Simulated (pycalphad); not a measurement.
All values are pycalphad results on the COST 507 light-alloy database (1999) (1 atm), not direct measurements. The data set is of 1999 and partly superseded. Phase fractions are per mole of atoms.

Q: Give the equilibrium state of Zn-18.37Cu (wt.%) at 577 °C.

A: hcp, fraction 0.932, with 19.0 Cu wt.%; liquid, fraction 0.068, with 9.4 Cu wt.%.

In Cu-Zn the hcp model also describes the ε phase near CuZn₄.
